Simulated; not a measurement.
# Input and output of a self-consistent single point for AlP (Pm-3m, 2 atoms in the cell) (unnamed code)

Method of the run: PBE (plane waves, PAW; the unnamed code).

Input:

Input for the unnamed code:
```yaml
# AlP
crystal:
  lattice:
    - [2.93904400, 0.00000000, 0.00000000]
    - [0.00000000, 2.93904400, 0.00000000]
    - [0.00000000, 0.00000000, 2.93904400]
  atoms:
    - { symbol: Al, position: [0.00000000, 0.00000000, 0.00000000] }
    - { symbol: P, position: [0.50000000, 0.50000000, 0.50000000] }
basis:
  ecutwfc: 420.0
kpoints:
  mp_grid: { grid: [8, 8, 8] }
hamiltonian:
  xc: pbe
  pseudopotentials: { kind: paw }
scf:
  occupations: { method: gaussian, width: 0.1 }
output:
  forces: true
  eigenvalues: true
  stress: true
```

Output, abridged:

```
WARN dft: RAYON_NUM_THREADS=1 ignored (pool sized by the plan → 1); use --threads N
Pseudopotentials: kind: paw
Pseudopotential: Al, paw, valence charge 3
Pseudopotential: P, paw, valence charge 5
Crystal: 2 atoms, lattice volume = 25.387 Å³
Basis set: ecut = 420 eV, 485 PW (Γ), exchange–correlation on 40×40×40 points (8 copies of the dense FFT grid, shifted against one another)
Bands: 8, of which v1, the nominal top of the filled ones, is band 4 counted from 1 (3 counted from 0)
Symmetry: 48 space group operations
Space group: Pm-3m (ITA 221), of the structure as read, at distance tolerance 2.9e-5 Å
k-points: 35 of 512
Initial density: superposition of atomic densities (neutral atoms: chi_scale 0, normalization atom), corrected by the library's trained network
Initial wavefunctions: pseudopotential atomic-orbital guess
Eigensolver: davidson
Functional: x = pbe(κ = 0.804, μ = 0.2195149727645171), c = pbe(β = 0.06672455060314922)
SCF iter   1: F=—  HF=-1292.657968 eV  |F-HF|=—  |Δ(HF+E_count)|=         —  Δρ=4.97e-3  dr2=1.06e-2  ethr=1.77e-3  ⟨swp⟩=5.4  Hψ=2289  notcnv=0
all-band conjugate gradients solve this SCF's bands
preconditioner: auto → none
SCF iter   2: F=—  HF=-1292.653795 eV  |F-HF|=—  |Δ(HF+E_count)|=   4.17e-3  Δρ=9.74e-4  dr2=1.17e-4  ethr=1.33e-4  ⟨swp⟩=1.2  Hψ=585  notcnv=0
SCF iter   3: F=—  HF=-1292.653807 eV  |F-HF|=—  |Δ(HF+E_count)|=   1.26e-5  Δρ=4.48e-4  dr2=2.17e-5  ethr=1.47e-6  ⟨swp⟩=1.9  Hψ=351  notcnv=0
SCF iter   4: F=—  HF=-1292.653839 eV  |F-HF|=—  |Δ(HF+E_count)|=   3.14e-5  Δρ=2.57e-5  dr2=6.03e-8  ethr=2.72e-7  ⟨swp⟩=2.0  Hψ=415  notcnv=0
iter 5 did not close the SCF: its close was put off for the readings that it lacked (scf_convergence_deferred on its scf_iter line)
SCF iter   5: F=-1292.653839 eV  HF=-1292.653839 eV  |F-HF|=1.89e-10  |Δ(HF+E_count)|=   5.86e-8  Δρ=1.16e-6  dr2=2.95e-10  ethr=7.53e-10  ⟨swp⟩=2.1  Hψ=406  notcnv=0
SCF iter   6: F=-1292.653839 eV  HF=-1292.653839 eV  |F-HF|=6.82e-13  |Δ(HF+E_count)|=  6.18e-11  Δρ=1.55e-7  dr2=2.78e-12  ethr=3.68e-12  ⟨swp⟩=2.0  Hψ=1074  notcnv=0
SCF 1 converged in 6 iterations: F = -1292.653839 eV  dr2 = 2.78e-12
SCF converged after 6 iterations
Free energy (F): -1292.653839 eV
Harris-Foulkes:  -1292.653839 eV  (|F-HF|=6.82e-13)
Internal energy: -1292.648575 eV  (E = F + TS)
E sigma→0 (E₀):  -1292.651207 eV
Entropy (-TS):   -0.005263 eV (-2.632 meV/atom)
Fermi energy:    12.045095 eV
--- Per-component energies (eV) ---
  E_band       = 46.723032
  E_kinetic    = 101.248288
  E_local      = -9.839624  (includes V_loc(G=0)·N_el)
  E_nonlocal   = 44.554993
  E_hartree    = 8.318173
  E_xc         = -104.767920
  E_vxc        = -94.494303  (∫ρ·V_xc dr)
  E_paw        = -1036.907559  (= ΣΔE_a)
  E_vpaw       = -11.382663  (= ΣTr[D̂ρ^β])
  E_aug_tail   = 0.000002  (compensation charges beyond the density's cutoff)
  E_ewald      = -295.254929
  E_smearing   = -0.005263  (= −TS)
  E_closure    = 0.000000  (closes the sum)
  Σ components = -1292.653839   (vs F -1292.653839, Δ=0.00e0)
--- Forces (eV/Å), atoms counted from 1 ---
  atom   1  Al    -0.00000000     0.00000000     0.00000000
  atom   2  P      0.00000000     0.00000000    -0.00000000
  max |Σ_I F_I| component: 1.97e-31 eV/Å
--- Stress (GPa, compression-positive) ---
       24.308293      -0.000000       0.000000
        0.000000      24.308293       0.000000
        0.000000       0.000000      24.308293
  P = ⅓ Tr σ = 24.3083 GPa (243.083 kbar)
  The stress holds the Pulay correction. Without it, at fixed plane waves, as pw.x and ABINIT print it: P = 24.2569 GPa
--- Band table (eV; the first three rows and the last of 35) ---
  k-point 0: bands = ["-3.7549", "11.1641", "11.1641", "11.1641", "14.2798", "14.2798", "14.9274", "25.4148"]
  k-point 1: bands = ["-3.5087", "8.8344", "11.3584", "11.3584", "14.5429", "14.9319", "17.2075", "23.1466"]
  k-point 2: bands = ["-2.7862", "5.8204", "11.9117", "11.9117", "15.3289", "15.6371", "20.5566", "20.5566"]
  k-point 34: bands = ["4.6533", "7.3828", "7.3828", "7.3828", "10.5101", "10.5101", "10.5101", "14.3164"]
```

The run converged in 6 iterations.

The starting cell was generated: these elements placed on a structure prototype, without a prior relaxation; it need not be a known phase or ordering of this composition. With a pressure of about 24 GPa the cell is away from its equilibrium volume at this level. The unnamed code's pressure includes its estimate of the finite-basis (Pulay) stress. The run gives no clean gap (levels at the Fermi energy touch, overlap or are partly filled at this smearing), which alone does not show that the compound is a metal.
